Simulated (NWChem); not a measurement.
System: C$_{2}$H$_{4}$F$_{2}$OSi; SMILES F[Si]1(F)COC1

```xyz
10

F      0.0000     1.2819     1.4085
Si     0.0000     0.0000     0.4289
F      0.0000    -1.2819     1.4085
C     -1.1534     0.0000    -1.0473
O      0.0000     0.0000    -1.9025
C      1.1534     0.0000    -1.0473
H     -1.7791    -0.8954    -1.2076
H     -1.7791     0.8954    -1.2076
H      1.7791     0.8954    -1.2076
H      1.7791    -0.8954    -1.2076
```
Atoms are numbered in this order, from 1.

Results from NWChem. STO-3G and 3-21G are far too small for this property and stand as cheap habits. The geometry was optimised at PBE0/def2-SVP. GIAO values for the isolated, static molecule; σ is the absolute isotropic shielding, δ = σ(reference) − σ with the isolated reference molecule computed at the same levels (13C: tetramethylsilane, 19F: trichlorofluoromethane, 1H: tetramethylsilane, 17O: water, 29Si: tetramethylsilane).

### Question
What does the run give for Hartree-Fock/STO-3G? Quantities: δ F1 (ppm); δ Si2 (ppm); δ C4 (ppm); δ O5 (ppm); δ H7 (ppm).

### Answer
| Quantity | Result |
|---|---|
| δ F1 (ppm) | -162.8 |
| δ Si2 (ppm) | 25.5 |
| δ C4 (ppm) | 55.6 |
| δ O5 (ppm) | -15.1 |
| δ H7 (ppm) | 2.34 |
